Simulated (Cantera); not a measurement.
Feed: 1 mol LiCl, 0.046 mol HF, 91 mol N2, at 802 °C and 53000 Pa.

Equilibrium computed with Cantera from the NASA thermochemical tables; the gas is ideal and each condensed phase is pure. Candidate condensed phases: Li, LiCl, LiF, LiH, Li3N, NH4Cl; 36 gas species. Mutual solubility and eutectic melting of coexisting phases are not modelled. Rates play no part.

### Question
What is the equilibrium state?

### Answer
```json
{
  "x(N2)": "0.996",
  "x(Li2Cl2)": "0.00205",
  "x(LiCl)": "0.00173",
  "x(HCl)": "0.000382",
  "x(HF)": "0.000121",
  "x(Li3Cl3)": "8.49e-5",
  "x(Li2F2)": "1.54e-5",
  "x(LiF)": "1.05e-5",
  "x(Li3F3)": "1.70e-6",
  "n(LiCl(l))": "0.408 mol",
  "n(LiF(s))": "0.0307 mol",
  "gas_amount": "91.40 mol",
  "log10 activity of Li(l) (absent)": "-11.15"
}
```
